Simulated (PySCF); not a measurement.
Gas-phase reaction: BH3 + 2 H + C3H4 (propyne) = B(CH3)3

Computed with PySCF and rigid-rotor harmonic-oscillator thermochemistry at 1 bar. † marks an energy on the PBE0/def2-TZVP geometry and frequencies; other levels use their own. MP2 freezes the core. 6-31G* has spherical d functions here. Open shells (unrestricted): H (multiplicity 2); the rest are closed-shell singlets. B3LYP is the form with VWN-RPA correlation. Methyl groups turn as free rotors in B(CH3)3. MP2 isn't extrapolated to the basis-set limit; its ΔH°(298 K) is -800.1 kJ in def2-SVP and -812.6 kJ in def2-TZVPP. The harmonic model lacks anharmonicity and excited electronic states, which grow with temperature; levels with a mode under 35 cm⁻¹ are left out.

| level | ΔE electronic, kJ | ΔH°(298 K), kJ | ΔS°(298 K), J/K | ΔG°(1200 K), kJ |
|---|---|---|---|---|
| B3LYP/6-31G* | -901 | -837 | -348 | -394 |
| B3LYP/def2-TZVP† | -885 | -822 | -347 | -383 |
| BLYP/def2-TZVP† | -854 | -791 | -347 | -352 |
| HF/6-31G* | -766 | -699 | -347 | -258 |
| HF/def2-TZVP† | -752 | -689 | -347 | -249 |
| M06-2X/def2-TZVP† | -893 | -830 | -347 | -391 |
| MP2/def2-SVP† | -863 | -800 | -347 | -361 |
| LDA/def2-TZVP† | -1014 | -951 | -347 | -512 |
ΔH° is lowest at LDA/def2-TZVP† and highest at HF/def2-TZVP†. No reference value is set beside these.
